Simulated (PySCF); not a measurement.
Computed shifts of a molecule C4H7FO, PBE0/pcSseg-1 run with PySCF, GIAO, gas phase, equivalent atoms averaged, in ppm (number of nuclei): ¹³C: 84.2 (1), 71.6 (1), 14.3 (1), 12.4 (1). ¹⁹F: -222.0 (1). ¹H: 4.88 (1), 3.15 (1), 1.47 (1), 1.40 (1), 1.33 (1), 1.07 (1), 0.78 (1). References: ¹⁷O against H2O (σ = 334.2 ppm); ¹³C against TMS (σ = 186.3 ppm); ¹⁹F against CFCl3 (σ = 167.2 ppm); ¹H against TMS (σ = 31.56 ppm), references at their B3LYP-D3(BJ)/def2-TZVP geometries, non-relativistic. Geometry optimised at TPSSh-D3(BJ)/def2-SVP. The values are those of a single conformer.

**Question.** Which structure fits?
A) C[C@@H](F)CC=O
B) OCC1(F)CC1
C) C[C@]1(F)C[C@H]1O
D) F[C@H]1CCOC1

**Answer.** B, OCC1(F)CC1
